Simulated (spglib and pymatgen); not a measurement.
Space group Fd-3m, origin choice 1 (No. 227); a = 6.962 Å, b = 6.962 Å, c = 6.962 Å, α = 90.00°, β = 90.00°, γ = 90.00°

| atom | site | symmetry | x | y | z |
|---|---|---|---|---|---|
| Mg | 8a | -43m | 0.0000 | 0.0000 | 0.0000 |
| Cu | 16d | .-3m | 0.6250 | 0.6250 | 0.6250 |

Question: List all atoms of the conventional cell.

Answer: 24 atoms, in fractional coordinates:

| atom | x | y | z |
|---|---|---|---|
| Mg | 0.0000 | 0.0000 | 0.0000 |
| Mg | 0.0000 | 0.5000 | 0.5000 |
| Mg | 0.2500 | 0.2500 | 0.2500 |
| Mg | 0.2500 | 0.7500 | 0.7500 |
| Mg | 0.5000 | 0.0000 | 0.5000 |
| Mg | 0.5000 | 0.5000 | 0.0000 |
| Mg | 0.7500 | 0.2500 | 0.7500 |
| Mg | 0.7500 | 0.7500 | 0.2500 |
| Cu | 0.1250 | 0.1250 | 0.6250 |
| Cu | 0.1250 | 0.3750 | 0.8750 |
| Cu | 0.1250 | 0.6250 | 0.1250 |
| Cu | 0.1250 | 0.8750 | 0.3750 |
| Cu | 0.3750 | 0.1250 | 0.8750 |
| Cu | 0.3750 | 0.3750 | 0.6250 |
| Cu | 0.3750 | 0.6250 | 0.3750 |
| Cu | 0.3750 | 0.8750 | 0.1250 |
| Cu | 0.6250 | 0.1250 | 0.1250 |
| Cu | 0.6250 | 0.3750 | 0.3750 |
| Cu | 0.6250 | 0.6250 | 0.6250 |
| Cu | 0.6250 | 0.8750 | 0.8750 |
| Cu | 0.8750 | 0.1250 | 0.3750 |
| Cu | 0.8750 | 0.3750 | 0.1250 |
| Cu | 0.8750 | 0.6250 | 0.8750 |
| Cu | 0.8750 | 0.8750 | 0.6250 |

The structure is the DFT-relaxed one (GGA, GGA+U or r2SCAN) of Materials Project entry mp-1038. Analysis: spglib and pymatgen, 0.01 Å.
